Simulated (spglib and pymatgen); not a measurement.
## Rb(TeMo)$_{3}$ in P6₃/m

```cif
data_Mo6Rb2Te6
_chemical_formula_sum 'Rb2 Te6 Mo6'
_space_group_name_H-M_alt 'P63/m'
_space_group_IT_number 176
_space_group_name_Hall '-P 6c'
_cell_length_a 10.04320
_cell_length_b 10.04320
_cell_length_c 4.60710
_cell_angle_alpha 90.000
_cell_angle_beta 90.000
_cell_angle_gamma 120.000
loop_
_atom_site_label
_atom_site_type_symbol
_atom_site_symmetry_multiplicity
_atom_site_Wyckoff_symbol
_atom_site_fract_x
_atom_site_fract_y
_atom_site_fract_z
_atom_site_occupancy
Rb1 Rb 2 c 0.33333 0.66667 0.25000 1
Te1 Te 6 h 0.34781 0.05131 0.25000 1
Mo1 Mo 6 h 0.13849 0.16262 0.25000 1
```

Question: Describe the stacking of atomic layers parallel to (110) and the surface mesh of an ideal cut.

Answer: Surface mesh 4.607 Å × 17.395 Å, angle 90.0°, area 80.14 Å². The stacking repeats (up to a lateral shift) every 5.022 Å. Layers (atoms within 0.1 Å grouped), per mesh:

```json
[
 {"layer": "1", "height (Å)": "0.00", "atoms": "Te", "gap to next (Å)": "0.22"},
 {"layer": "2", "height (Å)": "0.22", "atoms": "Te", "gap to next (Å)": "0.27"},
 {"layer": "3", "height (Å)": "0.49", "atoms": "Mo", "gap to next (Å)": "0.28"},
 {"layer": "4", "height (Å)": "0.77", "atoms": "Te", "gap to next (Å)": "0.29"},
 {"layer": "5", "height (Å)": "1.07", "atoms": "Mo", "gap to next (Å)": "0.36"},
 {"layer": "6", "height (Å)": "1.43", "atoms": "Mo", "gap to next (Å)": "0.57"},
 {"layer": "7", "height (Å)": "2.00", "atoms": "Rb2", "gap to next (Å)": "0.57"},
 {"layer": "8", "height (Å)": "2.58", "atoms": "Mo", "gap to next (Å)": "0.36"},
 {"layer": "9", "height (Å)": "2.94", "atoms": "Mo", "gap to next (Å)": "0.29"},
 {"layer": "10", "height (Å)": "3.24", "atoms": "Te", "gap to next (Å)": "0.28"},
 {"layer": "11", "height (Å)": "3.52", "atoms": "Mo", "gap to next (Å)": "0.27"},
 {"layer": "12", "height (Å)": "3.79", "atoms": "Te", "gap to next (Å)": "0.22"},
 {"layer": "13", "height (Å)": "4.01", "atoms": "Te", "gap to next (Å)": "1.01"}
]
```

Coordinates from mp-975237 of the Materials Project (computed, not measured). By spglib and pymatgen, symprec 0.01 Å.
